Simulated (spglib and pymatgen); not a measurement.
```cif
data_C2In2V4
_chemical_formula_sum 'V4 In2 C2'
_space_group_name_H-M_alt 'P63/mmc'
_space_group_IT_number 194
_space_group_name_Hall '-P 6c 2c'
_cell_length_a 3.01059
_cell_length_b 3.01059
_cell_length_c 13.53096
_cell_angle_alpha 90.000
_cell_angle_beta 90.000
_cell_angle_gamma 120.000
loop_
_atom_site_label
_atom_site_type_symbol
_atom_site_symmetry_multiplicity
_atom_site_Wyckoff_symbol
_atom_site_fract_x
_atom_site_fract_y
_atom_site_fract_z
_atom_site_occupancy
V1 V 4 f 0.33333 0.66667 0.07788 1
In1 In 2 d 0.66667 0.33333 0.25000 1
C1 C 2 a 0.00000 0.00000 0.00000 1
```

Question: Decompose the zone-centre vibrations into irreducible representations and say which are IR or Raman active.

Answer: Point group 6/mmm, 8 atoms in the primitive cell, 24 modes. Γ = A1g + 2B1g + E1g + 2E2g + 3A2u + 2B2u + 3E1u + 2E2u. Acoustic: A2u + E1u. IR active: 2A2u + 2E1u. Raman active: A1g + E1g + 2E2g. Silent: 2B1g + 2B2u + 2E2u. (Labels as in phonopy's character tables, standard setting.)

Question: State what symmetry allows for the dielectric, piezoelectric and elastic tensors.

Answer: 
```
Property                                                                               Result
------------------------  -------------------------------------------------------------------
Point group                                                                             6/mmm
Centre of inversion                                                                       yes
Chiral (Sohncke) group                                                                     no
Spontaneous polarisation                                                            forbidden
Dielectric tensor                                       2 independent; non-zero ε11, ε22, ε33
Piezoelectric tensor                                                                 all zero
Elastic tensor            5 independent; non-zero C11, C12, C13, C22, C23, C33, C44, C55, C66
```

(Cartesian frame: a along x, b in the xy plane; Voigt indices.)

Coordinates from mp-20983 of the Materials Project (computed, not measured). By spglib and pymatgen, symprec 0.01 Å.
